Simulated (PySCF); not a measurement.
Gas-phase reaction: 4 SnH₂Cl₂ → 2 SnCl₃ + H₂ + 2 SnH₃Cl

Energies from PySCF, thermal terms from the rigid-rotor harmonic-oscillator model, ideal gas at 1 bar. † marks an energy on the PBE0/def2-TZVP geometry and frequencies; other levels use their own. MP2 and CCSD(T) freeze the core. Open shells (unrestricted): SnCl₃ (multiplicity 2); the rest are closed-shell singlets. Sn: scalar-relativistic def2 core potential, no spin-orbit coupling. SnH₂Cl₂, SnCl₃, SnH₃Cl: computed as isolated molecules; such fragments, hydroxides, amides, oligomers or adducts are transient or little studied in the gas. MP2 isn't extrapolated to the basis-set limit; its ΔH°(298 K) is 171.1 kJ in def2-SVP and 174.3 kJ in def2-TZVPP. CCSD(T) isn't extrapolated to the basis-set limit. The harmonic model lacks anharmonicity and excited electronic states, which grow with temperature; levels with a mode under 35 cm⁻¹ are left out. Soft modes under 120 cm⁻¹ make the harmonic entropy rough for SnH₂Cl₂, SnCl₃.

ΔH° and ΔS° at 298 K: CCSD(T)/def2-SVP† 168 kJ, 127 J/K; M06-2X/def2-TZVP† 134 kJ, 127 J/K; MP2/def2-TZVPP† 174 kJ, 127 J/K; PBE0/def2-SVP† 148 kJ, 127 J/K; PBE0/def2-TZVP 146 kJ, 127 J/K.

Problem. With the heat capacities included, give log10 K (1 bar) at 500, 600, 800, 1200, 2000 K from CCSD(T)/def2-SVP†, M06-2X/def2-TZVP†, MP2/def2-TZVPP†, PBE0/def2-SVP†, PBE0/def2-TZVP.

Solution. 
```tsv
T (K)	CCSD(T)/def2-SVP†	M06-2X/def2-TZVP†	MP2/def2-TZVPP†	PBE0/def2-SVP†	PBE0/def2-TZVP
500	-10.9	-7.4	-11.5	-8.8	-8.5
600	-7.9	-5.0	-8.5	-6.2	-6.0
800	-4.2	-2.1	-4.7	-2.9	-2.8
1200	-0.6	0.8	-0.9	0.3	0.3
2000	2.2	3.0	2.0	2.7	2.7
```
